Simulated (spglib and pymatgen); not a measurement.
This cell was written in a non-standard basis with a shifted origin.

```
CELL_PARAMETERS angstrom
     -1.97205    -9.73892    -6.00051
      4.42408     3.74629    -0.76333
      3.11687    -1.51326     1.43170
ATOMIC_POSITIONS crystal
  C  0.22197 0.90824 0.71080
  C  0.92088 0.85466 0.73759
  C  0.14282 0.60838 0.86073
  C  0.84173 0.55480 0.88752
  C  0.53185 0.73152 0.29916
  Ca 0.13358 0.13506 0.09739
  Ca 0.36863 0.89372 0.21806
  Ca 0.69507 0.56932 0.38026
  Ca 0.93012 0.32798 0.50093
  Ni 0.36868 0.32278 0.50353
  Ni 0.69502 0.14026 0.09479
  Ni 0.53185 0.73152 0.79916
```

**Question.** Find the space group, the conventional cell and the occupied Wyckoff positions.

**Answer.** Monoclinic, point group 2/m, Pearson symbol mS24; the primitive cell holds 12 atoms. Sites, in one of the equivalent choices of origin:

Space group C2/m (No. 12); a = 11.077 Å, b = 3.749 Å, c = 9.743 Å, α = γ = 90.00°, β = 112.58°

```json
[
 {"atom": "Ca", "site": "4i", "symmetry": "m", "x": "0.1000", "y": "0.0000", "z": "0.3983"},
 {"atom": "Ca", "site": "4i", "symmetry": "m", "x": "0.2443", "y": "0.5000", "z": "0.1632"},
 {"atom": "Ni", "site": "4i", "symmetry": "m", "x": "0.4588", "y": "0.0000", "z": "0.1632"},
 {"atom": "Ni", "site": "2a", "symmetry": "2/m", "x": "0.0000", "y": "0.0000", "z": "0.0000"},
 {"atom": "C", "site": "4i", "symmetry": "m", "x": "0.3982", "y": "0.0000", "z": "0.3099"},
 {"atom": "C", "site": "2b", "symmetry": "2/m", "x": "0.0000", "y": "0.5000", "z": "0.0000"},
 {"atom": "C", "site": "4i", "symmetry": "m", "x": "0.3275", "y": "0.0000", "z": "0.3890"}
]
```

The structure is the DFT-relaxed one (GGA, GGA+U or r2SCAN) of Materials Project entry mp-28742. Analysis: spglib and pymatgen, 0.01 Å.
